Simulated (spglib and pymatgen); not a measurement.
Simulated powder pattern, Cu Kα1, λ = 1.54056 Å (kinematic, ideal powder, no thermal factors, no anomalous dispersion; the 14 strongest lines at most, above 1 %, up to 2θ = 90°):

| 2θ (°) | I/Imax (%) |
|---|---|
| 11.73 | 15 |
| 23.36 | 17 |
| 23.54 | 11 |
| 25.69 | 7.7 |
| 28.95 | 100 |
| 30.70 | 10 |
| 34.08 | 8.5 |
| 46.52 | 8.8 |
| 47.78 | 10 |
| 50.17 | 13 |
| 50.38 | 9.5 |
| 51.02 | 15 |
| 56.10 | 8.7 |
| 60.04 | 12 |

### Question
To which candidate does the pattern belong?
(A) CaMnO3, Pnma (No. 62), a = 5.3990 Å, b = 7.5715 Å, c = 5.3334 Å, α = β = γ = 90.00°
(B) CaNb2O6, Pbcn (No. 60), a = 15.0815 Å, b = 5.8197 Å, c = 5.2575 Å, α = β = γ = 90.00°
(C) CaH2O2, P2₁/c (No. 14), a = 5.3953 Å, b = 6.0390 Å, c = 5.9524 Å, α = γ = 90.00°, β = 104.64°
(D) CaTiO3, Cmcm (No. 63), a = 7.6126 Å, b = 7.6928 Å, c = 7.6851 Å, α = β = γ = 90.00°

### Answer
B, CaNb2O6, Pbcn (No. 60), a = 15.0815 Å, b = 5.8197 Å, c = 5.2575 Å, α = β = γ = 90.00°

Other candidates: CaMnO3, DFT-relaxed, Materials Project mp-19201; CaTiO3, DFT-relaxed, Materials Project mp-1205364; CaH2O2, DFT-relaxed, Materials Project mp-643392.

Structure: Materials Project mp-17101, relaxed with DFT. (spglib and pymatgen; tolerance 0.01 Å.)
